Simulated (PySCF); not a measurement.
Gas-phase reaction: 2 AlCl3 + 2 HCl + 2 N2 + Al2H6 → 4 AlCl2NH2

Method: PySCF energies plus ideal-gas RRHO corrections (1 bar). † marks an energy on the PBE0/def2-TZVP geometry and frequencies. MP2 and CCSD(T) freeze the core. All species are closed-shell singlets. Al2H6, AlCl2NH2: computed as isolated molecules; such fragments, hydroxides, amides, oligomers or adducts are transient or little studied in the gas. MP2 isn't extrapolated to the basis-set limit; its ΔH°(298 K) is -618.2 kJ in def2-SVP and -724.8 kJ in def2-TZVPP. CCSD(T) isn't extrapolated to the basis-set limit; its ΔH°(298 K) is -569.8 kJ in def2-SVP and -675.4 kJ in def2-TZVPP. The harmonic model lacks anharmonicity and excited electronic states, which grow with temperature; levels with a mode under 35 cm⁻¹ are left out.

```
level                ΔE electronic, kJ  ΔH°(298 K), kJ  ΔS°(298 K), J/K  ΔG°(600 K), kJ
-------------------  -----------------  --------------  ---------------  --------------
BLYP/def2-TZVP†                   -723            -634             -368            -414
CCSD(T)/def2-TZVPP†               -764            -675             -368            -456
M06-2X/def2-TZVP†                 -855            -766             -368            -546
MP2/def2-SVP†                     -707            -618             -368            -398
ωB97X-V/def2-TZVP†                -794            -705             -368            -485
```
ΔH° is lowest at M06-2X/def2-TZVP† and highest at MP2/def2-SVP†. No reference value is set beside these.
